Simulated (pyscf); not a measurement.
HO–SiH₂–Cl, singlet

Gas-phase minimum from PySCF at ωB97X-D3(BJ)/def2-SVP, one conformer. 

```
Si
O 1 1.6536
H 2 0.9629 1 118.09
H 1 1.4775 2 106.57 3 179.75
H 1 1.4858 4 112.42 2 123.06
Cl 1 2.0672 4 108.80 5 117.35
```
Charge 0, spin multiplicity 1.

Properties at ωB97X-D3(BJ)/def2-SVP:

```json
{
  "harmonic_wavenumbers_unscaled": "205, 305, 560, 622, 737, 835, 918, 945, 981, 2283, 2331, 3934 cm⁻¹",
  "zero_point_energy": "21.0 kcal/mol",
  "rotational_symmetry_number": "1",
  "Entropy of this conformer at 298 K and 1 atm, rigid rotor and harmonic oscillator, modes under 100 cm⁻¹ raised to 100": "288.5 J/(mol K)",
  "dipole_moment": "1.56 D"
}
```

Single-point totals, which compare only within one level (frozen core for MP2 and CC):

| level | total energy (hartree) |
|---|---|
| ωB97X-D3(BJ)/def2-TZVP | -826.91953 |
| PBE/def2-TZVP | -826.44966 |
| r²SCAN/def2-TZVP | -826.78005 |
| B3LYP-D3(BJ)/def2-TZVP | -826.92017 |
| PBE0-D3(BJ)/def2-TZVP | -826.52119 |
| M06-2X/def2-TZVP | -826.80851 |
| ωB97M-D3(BJ)/def2-TZVP | -826.98250 |
| HF/def2-TZVPP | -825.20557 |
| MP2/def2-TZVPP | -825.76060 |
| CCSD/def2-TZVPP | -825.79318 |
| CCSD(T)/def2-TZVPP | -825.81459 |

The CCSD(T) − MP2 part came from the unnamed code, without density fitting, on the same reference.
